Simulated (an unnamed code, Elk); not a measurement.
# Ca3Fe2Ge2: X-ray structure factors from the self-consistent density, part 2 of 2

The structure of Ca3Fe2Ge2 used here is made up (a known structure type with other elements) and was relaxed beforehand with PBE. The aim is the Fourier transform of its all-electron density, F(hkl), set beside the sum over free spherical atoms that refinements use.

Elk 11.2.3 (patched build); all-electron DFT.

So far: Starting point; Ground state and structure factors; The magnetisation density.

The structure was built from a prototype and need not be the compound's stable phase.

### 4. The highest occupied states alone

Level of this step: DFT, PBE, all-electron APW+lo, Dirac cores, scalar-relativistic bands, static density, ferromagnetic start (Elk).

An energy window below the Fermi level keeps the highest occupied states, to see at which angles they scatter; shallow core shells can lie inside it and anion s states outside. No new self-consistency is needed.

Input file elk.in:

```
tasks
  195

xctype
  20

spinpol
  .true.

rgkmax
  7.0

gmaxvr
  14.0

lmaxo
  7

lmaxapw
  8

swidth
  0.002

tshift
  .false.

ramdisk
  .false.

hmaxvr
  5.5

maxscl
  120

epspot
  1e-06

reducebf
  0.8

wsfac
  -0.352000 0.499240

sppath
  './'

avec
  16.59041144703 -3.97321986946 -0.21106016125
  16.59041144703 3.97321986946 -0.21106016125
  -2.04317880386 -0.00000000000 8.19042752484

atoms
  3
  'Ge.in'
  2
  0.3693717672 0.3693717672 0.3693976707   0.000000 0.000000 0.000000
  0.6306282328 0.6306282328 0.6306023293   0.000000 0.000000 0.000000
  'Fe.in'
  2
  0.9385209738 0.9385209738 0.4385165315   0.000000 0.000000 -0.085000
  0.0614790262 0.0614790262 0.5614834685   0.000000 0.000000 -0.085000
  'Ca.in'
  3
  0.1811621617 0.1811621617 0.1811617923   0.000000 0.000000 0.000000
  0.8188378383 0.8188378383 0.8188382077   0.000000 0.000000 0.000000
  0.5000000000 0.5000000000 0.0000000000   0.000000 0.000000 0.000000

ngridk
  5 5 5
```

Launch:

```sh
OMP_NUM_THREADS=4 elk
```

Numbers of over 12 decimals in the logs are rounded to 6 here.

What it wrote:

```text
┌─────────────────────────────────┐
│ Elk code version 11.2.3 started │
└─────────────────────────────────┘

Info(readinput): the functional depends on the density's gradient
 muffin-tin radial points multiplied by    2.00000
 (not where nrmtscf is given)

┌────────────────────┐
│ Current task : 195 │
└────────────────────┘
Info(checkmt): changed muffin-tin radius of species 2 (Fe) from   2.4000 to   1.9480

Info(sfacrho): density structure factors written to SFACRHO.OUT

 Energy window :  -0.3520000000      0.4992400000

┌──────────────────┐
│ Elk code stopped │
└──────────────────┘
```

States within 15 eV below the Fermi level hold 30.00 electrons; any levels below the window count with the cores. Their amplitudes can exceed the total, where window and core parts have opposite phase:

```tsv
hkl	sin θ/λ (Å⁻¹)	abs F, window	abs F, all
002	0.059	9.845	26.211
011	0.116	13.432	51.801
004	0.118	3.738	44.823
101	0.122	8.150	0.854
013	0.143	1.973	10.811
103	0.148	6.041	14.392
110	0.163	7.298	26.638
112	0.174	6.787	68.663
006	0.177	5.499	23.515
015	0.185	3.821	83.657
```

### 5. Another functional

The difference from free atoms is small, so it is set against the change that PBEsol makes.

Changes to elk.in since step 4:

```diff
@@ -1,6 +1,8 @@
 tasks
+  0
   195
+  196
 
 xctype
-  20
+  22
 
@@ -42,5 +44,2 @@
 
-wsfac
-  -0.352000 0.499240
-
 sppath
```

Launch:

```sh
OMP_NUM_THREADS=4 elk
```

What it wrote:

```text
┌─────────────────────────┐
│ Elk code version 11.2.3 │
└─────────────────────────┘

All units are atomic (Hartree, Bohr, etc.)

┌─────────────────────────────────────────────────┐
│ Ground-state run starting from atomic densities │
└─────────────────────────────────────────────────┘

Lattice vectors :
   16.59041145      -3.973219869     -0.2110601612
   16.59041145       3.973219869     -0.2110601612
  -2.043178804      -0.000000000       8.190427525

Reciprocal lattice vectors :
  0.1899648172     -0.7906918713      0.4738850162E-01
[...]
Moments :
 interstitial                :   0.2463778187
 muffin-tins
  species : 1 (Ge)
[...]
species : 2 (Fe)
[...]
species : 3 (Ca)
[...]
atom 2                    :   0.2103538729E-01
   atom 3                    :  -0.4998801728E-01
 total in muffin-tins        :    3.287429071
 total moment                :    3.533806890

RMS change in Kohn-Sham potential (target) :   0.2619031472E-03 (  0.1000000000E-05)
Absolute change in total energy (target)   :   0.2759977306E-02 (  0.1000000000E-03)

┌──────────────────┐
│ Loop number : 14 │
└──────────────────┘
[key lines of the parts left out:]
total energy                :     -8776.9994904227
```

The run was cut off at its time limit.

### 6. Basis size

The basis and the expansions that go with it are enlarged, to see whether the differences are converged.

Changes to elk.in since step 5:

```diff
@@ -6,3 +6,3 @@
 xctype
-  22
+  20
 
@@ -12,12 +12,12 @@
 rgkmax
-  7.0
+  8.5
 
 gmaxvr
-  14.0
+  18.0
 
 lmaxo
-  7
+  9
 
 lmaxapw
-  8
+  10
```

Launch:

```sh
OMP_NUM_THREADS=4 elk
```

What it wrote:

```text
┌─────────────────────────┐
│ Elk code version 11.2.3 │
└─────────────────────────┘

All units are atomic (Hartree, Bohr, etc.)

┌─────────────────────────────────────────────────┐
│ Ground-state run starting from atomic densities │
└─────────────────────────────────────────────────┘

Lattice vectors :
   16.59041145      -3.973219869     -0.2110601612
   16.59041145       3.973219869     -0.2110601612
  -2.043178804      -0.000000000       8.190427525

Reciprocal lattice vectors :
  0.1899648172     -0.7906918713      0.4738850162E-01
[...]
Moments :
 interstitial                :  -0.3830977350
 muffin-tins
  species : 1 (Ge)
[...]
species : 2 (Fe)
[...]
species : 3 (Ca)
[...]
atom 2                    :  -0.1851734493E-01
   atom 3                    :  -0.4522466887E-01
 total in muffin-tins        :    2.026146641
 total moment                :    1.643048906

RMS change in Kohn-Sham potential (target) :    2.044985191     (  0.1000000000E-05)
Absolute change in total energy (target)   :    7.234304756     (  0.1000000000E-03)

┌─────────────────┐
│ Loop number : 5 │
└─────────────────┘
[key lines of the parts left out:]
total energy                :     -8793.8633588938
```

The run was cut off at its time limit.

### 7. What came out

| Property | Result |
| --- | --- |
| R against neutral atoms, sin θ/λ < 0.3 Å⁻¹ | 0.77 % |
| R against neutral atoms, 0.3 to 0.54 Å⁻¹ | 0.28 % |

What this shows: Independent neutral atoms miss the calculated amplitudes by R = 0.77 % below 0.3 Å⁻¹ and 0.28 % from there to 0.54 Å⁻¹; by shells, 1.06 % below 0.15 Å⁻¹ (6 forms), 0.74 % 0.15 to 0.3 (27 forms), 0.34 % 0.3 to 0.45 (55 forms), 0.21 % above 0.45 (61 forms). Bonding, aspherical density and the tables' own atoms all enter these figures, and the runs don't part them. The largest change of an amplitude is -0.66 electrons, at 118. Weak lines can change much in proportion: 101 goes from 0.61 to 0.85. The magnetic order is that of the start. No other order was tried here, and an antiferromagnetic one would change or move the magnetic intensity. The window's part falls from 30.0 electrons at the origin to at most 2.28 between 0.45 and 0.54 Å⁻¹, where compact states inside the window still scatter. The basis has no finished test. The k-mesh has no finished test. Part of the difference isn't bonding: the tables are fits to free atoms and ions calculated by other methods than this functional. Thermal motion, anomalous dispersion and extinction are left out.

[Logs are printed without paths, hosts, clocks, repeated set-up lines and the standing remarks that a program may print on its own settings, such as how far it seeks lower states.]

[Hosts, paths, dates, database ids (printed as entryN), source tags and the programs' standing remarks are cut or masked in the printed files.]
